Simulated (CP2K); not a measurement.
Two runs for the N K edge of aminoketene. Run A: CP2K XAS_TDP, all-electron GAPW, PBEh(45%), aug-cc-pVDZ, TDA, no relativity. Run B differs in one setting.

First lines with a strength over 0.0015. A:

```
                    atom  energy (eV)  states  strength, one atom
N1 (bonded to C and 2 H)       396.87       1              0.0149
                               398.19       1              0.0155
                               398.84       1              0.0217
                               399.96       1              0.0021
                               400.13       1              0.0059
```

B:

```
                    atom  energy (eV)  states  strength, one atom
N1 (bonded to C and 2 H)       402.44       1              0.0147
                               403.77       1              0.0153
                               404.42       1              0.0214
                               405.54       1              0.0021
                               405.71       1              0.0058
```

Question: Which was it: the basis, scalar relativity switched on, the functional, GW2X switched on?

GW2X switched on. GW2X shifts an atom's lines together and keeps their spacings. Against PBEh(45%) in aug-cc-pVDZ, the leading line moves by +5.57 eV, to 402.44 eV.

Measured cost of this study's runs, whether or not they are used above (CP2K, core-level spectrum, PBEh(45%), all-electron, C2H3NO, 7 atoms, basis aug-cc-pVDZ): 2 runs, 12 to 13 s each, on 2 threads of Arm Neoverse V1, shared host.

[Banner, clock and machine lines of the logs are left out without a mark of their own.]

[Logs are printed without paths, hosts, clocks, repeated set-up lines and the standing remarks that a program may print on its own settings, such as how far it seeks lower states.]

[Hosts, paths, dates, database ids (printed as entryN), source tags and the programs' standing remarks are cut or masked in the printed files.]
